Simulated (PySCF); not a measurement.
Gas-phase reaction: Al + 3 NH₂ ⇌ AlH₃.NH₃ + 2 N

Method: PySCF energies (xtb for GFN2) plus ideal-gas RRHO corrections (1 bar). † marks an energy on the PBE0/def2-TZVP geometry and frequencies; other levels use their own. CCSD(T) freezes the core. 6-31G* has spherical d functions here. Open shells (unrestricted): Al (multiplicity 2, electronic degeneracy 6), NH₂ (multiplicity 2), N (multiplicity 4); the rest are closed-shell singlets. GFN2 has no spin-polarisation term. Spin-orbit splitting is ignored; it lowers the true energy and changes the entropy of Al. B3LYP is the form with VWN-RPA correlation. Adducts (AlH₃.NH₃) have no counterpoise correction, and HF, PBE, BLYP, B3LYP and PBE0 lack dispersion. AlH₃.NH₃: computed as isolated molecules; such fragments, hydroxides, amides, oligomers or adducts are transient or little studied in the gas. CCSD(T) isn't extrapolated to the basis-set limit; its ΔH°(298 K) is -75.8 kJ in def2-SVP and -11.1 kJ in def2-TZVPP. The harmonic model lacks anharmonicity and excited electronic states, which grow with temperature; levels with a mode under 35 cm⁻¹ are left out.

ΔH° and ΔS° at 298 K: B3LYP/6-31G* 30 kJ, -173 J/K; CCSD(T)/def2-SVP† -76 kJ, -172 J/K; CCSD(T)/def2-TZVPP† -11 kJ, -172 J/K; GFN2-xTB 149 kJ, -160 J/K; HF/6-31G* -239 kJ, -172 J/K.

With the heat capacities included, give log10 K (1 bar) at 500, 600, 1200, 1800, 2500 K from B3LYP/6-31G*, CCSD(T)/def2-SVP†, CCSD(T)/def2-TZVPP†, GFN2-xTB, HF/6-31G*.


```csv
T (K),B3LYP/6-31G*,CCSD(T)/def2-SVP†,CCSD(T)/def2-TZVPP†,GFN2-xTB,HF/6-31G*
500,-12.1,-1.0,-7.8,-23.9,16.0
600,-11.6,-2.3,-8.0,-21.2,11.9
1200,-9.8,-5.2,-8.0,-14.2,1.9
1800,-8.9,-5.8,-7.7,-11.5,-1.1
2500,-8.2,-6.0,-7.3,-9.8,-2.6
```
